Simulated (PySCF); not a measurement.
Gas-phase reaction: GaHCl2 + N + HCl ⇌ GaCl2NH2 + Cl

Method: PySCF energies (xtb for GFN2) plus ideal-gas RRHO corrections (1 bar). † marks an energy on the PBE0/def2-TZVP geometry and frequencies; other levels use their own. MP2 freezes the core. 6-31G* has spherical d functions here. Open shells (unrestricted): N (multiplicity 4), Cl (multiplicity 2, electronic degeneracy 6); the rest are closed-shell singlets. GFN2 has no spin-polarisation term. Spin-orbit splitting is ignored; it lowers the true energy and changes the entropy of Cl. B3LYP is the form with VWN-RPA correlation. Ga: all electrons, no relativistic terms. GaHCl2, GaCl2NH2: computed as isolated molecules; such fragments, hydroxides, amides, oligomers or adducts are transient or little studied in the gas. MP2 isn't extrapolated to the basis-set limit; its ΔH°(298 K) is -314.5 kJ in def2-SVP and -333.6 kJ in def2-TZVPP. The harmonic model lacks anharmonicity and excited electronic states, which grow with temperature; levels with a mode under 35 cm⁻¹ are left out. Soft modes under 120 cm⁻¹ make the harmonic entropy rough for GaCl2NH2. Warning, point group unlike the PBE0 one: GaCl2NH2 (B3LYP/6-31G*, GFN2-xTB).

| level | ΔE electronic, kJ | ΔH°(298 K), kJ | ΔS°(298 K), J/K | ΔG°(800 K), kJ |
|---|---|---|---|---|
| B3LYP/6-31G* | -355 | -327 | -130 | -223 |
| GFN2-xTB | -697 | -669 | -125 | -569 |
| MP2/def2-SVP† | -342 | -314 | -124 | -216 |
| PBE/def2-TZVP† | -385 | -358 | -124 | -259 |
| PBE0/def2-QZVP† | -366 | -339 | -124 | -240 |
ΔH° is lowest at GFN2-xTB and highest at MP2/def2-SVP†. No reference value is set beside these.
